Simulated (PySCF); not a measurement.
Gas-phase reaction: 2 Li + Br2 ⇌ Li2Br2

Computed with PySCF and rigid-rotor harmonic-oscillator thermochemistry at 1 bar. † marks an energy on the PBE0/def2-TZVP geometry and frequencies. MP2 and CCSD(T) freeze the core. Open shells (unrestricted): Li (multiplicity 2); the rest are closed-shell singlets. B3LYP is the form with VWN-RPA correlation. For Li the outer core is correlated in a valence basis, which is rough. Br: all electrons, no relativistic terms. MP2 isn't extrapolated to the basis-set limit. CCSD(T) isn't extrapolated to the basis-set limit.

B3LYP/def2-TZVP† gives ΔH°(298 K) = -807 kJ.

Problem. What do PBE0/def2-QZVP†, MP2/def2-SVP†, CCSD(T)/def2-SVP† give?

Solution. PBE0/def2-QZVP†: -802 kJ; MP2/def2-SVP†: -828 kJ; CCSD(T)/def2-SVP†: -816 kJ. For scale, ΔH°(298 K) is -807 kJ at this level, -841 kJ at ωB97M-V/def2-TZVP†, and runs from -955 to -750 kJ over the 20 levels computed.
